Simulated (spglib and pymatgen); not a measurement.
# YSe in Fm-3m

Space group Fm-3m (No. 225); a = b = c = 5.757 Å, α = β = γ = 90.00°

```
atom  site  symmetry       x       y       z
----  ----  --------  ------  ------  ------
Y       4b      m-3m  0.5000  0.5000  0.5000
Se      4a      m-3m  0.0000  0.0000  0.0000
```

Task: List all atoms of the conventional cell.

Result: 8 atoms, in fractional coordinates:

```json
[
 {"atom": "Y", "x": "0.0000", "y": "0.0000", "z": "0.5000"},
 {"atom": "Y", "x": "0.0000", "y": "0.5000", "z": "0.0000"},
 {"atom": "Y", "x": "0.5000", "y": "0.0000", "z": "0.0000"},
 {"atom": "Y", "x": "0.5000", "y": "0.5000", "z": "0.5000"},
 {"atom": "Se", "x": "0.0000", "y": "0.0000", "z": "0.0000"},
 {"atom": "Se", "x": "0.0000", "y": "0.5000", "z": "0.5000"},
 {"atom": "Se", "x": "0.5000", "y": "0.0000", "z": "0.5000"},
 {"atom": "Se", "x": "0.5000", "y": "0.5000", "z": "0.0000"}
]
```

The structure is the DFT-relaxed one (GGA, GGA+U or r2SCAN) of Materials Project entry mp-2637. (spglib and pymatgen; tolerance 0.01 Å.)
